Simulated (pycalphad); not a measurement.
Source of the numbers: pycalphad with the COST 507 light-alloy database (1999); pressure 1 atm. These are 1990s assessments: newer ones move some temperatures and phases. Phase fractions are per mole of atoms.

Problem. Give the equilibrium state of Mg-1.07Cu-0.21Al (at.%) at 477 °C.

Solution. HCP_A3, fraction 0.972, with 0.04 Cu, 0.07 Al at.%; CUMG2, fraction 0.021, with 33.3 Cu, no Al at.%; LAVES_C15, fraction 0.007, with 47.1 Cu, 19.2 Al at.%.

Problem. Give the equilibrium state of Mg-1.07Cu-0.21Al (at.%) at 527 °C.

Solution. 
```
T = 800.00 K, P = 101325 Pa, N = 1 mol of atoms
G = -34174 J/mol, H = 14342 J/mol, S = 60.64 J/(mol K)  (SER reference)
chemical potentials (J/mol): Mg -33771, Cu -64980, Al -66631
phase             fraction      x(Mg)      x(Cu)      x(Al)
HCP_A3              0.9183     0.9983   0.000406     0.0012
LIQUID              0.0817     0.8620     0.1263     0.0117
```

Database names, with the compositions (at.%) that they take in these runs: CUMG2: Mg 67 Cu 33; LAVES_C15: Cu 45-47 Mg 33 Al 19-22. HCP_A3 is hcp. An entry "none" or "no" means that the model of the phase leaves that element out.
